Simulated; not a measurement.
Input and output of a self-consistent single point for BAs (F-43m, 2 atoms in the cell) (unnamed code).

Method of the run: HSE06, PAW files made with PBE (plane waves; the unnamed code).

```
CELL_PARAMETERS angstrom
      0.00000     2.43252     2.43252
      2.43252     0.00000     2.43252
      2.43252     2.43252     0.00000
ATOMIC_POSITIONS crystal
  B  0.25000 0.25000 0.25000
  As 0.00000 0.00000 0.00000
```

Reference input (self-consistent single point, DFT, HSE06, plane waves, PAW files made with PBE): basis.ecutwfc = 30.9 Ry; kpoints.mp_grid.grid = 9 9 9; hamiltonian.xc = hse06; hamiltonian.pseudopotentials = {kind: paw} (the program's default PAW files); scf.occupations.method = gaussian; scf.occupations.width = 0.0015 Ry. This run's input differs from it in these lines:

Input for the unnamed code:
```diff
@@ -13,3 +13,3 @@
   mp_grid:
-    grid: [9, 9, 9]
+    grid: [8, 8, 8]
 hamiltonian:
```

Output (repeated stretches shortened):

```
   [... inner SCF lines left out ...]
SCF 1 stopped early in 5 iterations: F = -5012.095946 eV  dr2 = 6.92e-5
Functional: x = pbe(κ = 0.804, μ = 0.2195149727645171) + 0.25 (exact − pbe) at short range (hse, ω = 0.20786987370883472 Å⁻¹), c = pbe(β = 0.06672455060314922); HSE06 as pw.x's `hse` composes it (authors' and Libxc's form: `xc: wpbeh`)
Exchange kernel: α = 0.2500, screened, ω = 0.2079 Å⁻¹, Wigner–Seitz truncation, v(0) = 1046.9014 eV·Å³, q-mesh 8×8×8, nearest image of the exchange supercell L = 27.52 Å, pair-density grid 15×15×15, without the augmentation charges, whose exchange [...]
SCF 2 stopped early in 5 iterations: F = -5013.459193 eV  dr2 = 1.06e-6
hybrid outer 1: dexx = +4.668e-3 eV, tail = 4.67e-5 eV
Exchange kernel: α = 0.2500, screened, ω = 0.2079 Å⁻¹, Wigner–Seitz truncation, v(0) = 1046.9014 eV·Å³, q-mesh 8×8×8, nearest image of the exchange supercell L = 27.52 Å, pair-density grid 15×15×15, without the augmentation charges, whose exchange [...]
SCF 3 converged in 4 iterations: F = -5013.459486 eV  dr2 = 2.12e-9
hybrid outer 2: dexx = +1.209e-6 eV, tail = 2.89e-8 eV, Δε = 3.45e-3 eV (about 1.26e-4 eV left of the loop's levels)
hybrid SCF converged: 2 outer / 9 inner (+5 warm-up), last move |dexx| = 1.21e-6 eV, tail = 2.89e-8 eV
Stability not checked (fock_operator)
Free energy (F): -5013.459486 eV
Frozen-core exchange: fock
Internal energy: -5013.459486 eV  (E = F + TS)
E sigma→0 (E₀):  -5013.459486 eV
Fermi energy:    10.433624 eV
--- Forces (eV/Å), atoms counted from 1 ---
  atom   1  B     -0.00000000     0.00000000     0.00000000
  atom   2  As    -0.00000000     0.00000000    -0.00000000
--- Stress (GPa, compression-positive) ---
       -7.583860       0.000000       0.000000
       -0.000000      -7.583860       0.000000
       -0.000000       0.000000      -7.583860
  P = ⅓ Tr σ = -7.5839 GPa (-75.839 kbar)
  The stress holds the Pulay correction. Without it, at fixed plane waves, as pw.x and ABINIT print it: P = -7.6550 GPa
```

The run converged, with 14 iterations in all over 3 SCF loops. Against the reference run the free energy stays essentially unchanged (within 1 meV/atom), the pressure stays at -7.58 GPa and the gap on the mesh goes from 1.931 to 1.887 eV.

The starting cell comes from a database of computed structures (which also holds hypothetical and non-ambient phases and stackings), without a prior relaxation at this level. Its lattice was rescaled by a random factor within 2.5 % of one. With a pressure of about -8 GPa the cell is away from its equilibrium volume at this level. The unnamed code's pressure includes its estimate of the finite-basis (Pulay) stress.

Cost on one core of a shared machine: roughly 30 s.
